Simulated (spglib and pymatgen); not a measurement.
# SmGa2Ni in Cmmm

Space group Cmmm (No. 65); a = 4.1399 Å, b = 17.3236 Å, c = 4.1075 Å, α = 90.00°, β = 90.00°, γ = 90.00°

```
atom  site  symmetry       x       y       z
----  ----  --------  ------  ------  ------
Sm      4j       m2m  0.5000  0.1421  0.5000
Ga      4i       m2m  0.0000  0.2094  0.0000
Ga      2d       mmm  0.5000  0.5000  0.5000
Ga      2b       mmm  0.0000  0.5000  0.0000
Ni      4i       m2m  0.0000  0.0731  0.0000
```

Question: Do the factor-group analysis of the Γ-point phonons.

Answer: Point group mmm, 8 atoms in the primitive cell, 24 modes. Γ = 3Ag + 3B1g + 3B3g + 5B1u + 5B2u + 5B3u. Acoustic: B1u + B2u + B3u. IR active: 4B1u + 4B2u + 4B3u. Raman active: 3Ag + 3B1g + 3B3g. Silent: none. (Labels as in phonopy's character tables, standard setting.)

Coordinates from mp-1025423 of the Materials Project (computed, not measured). By spglib and pymatgen, symprec 0.01 Å.
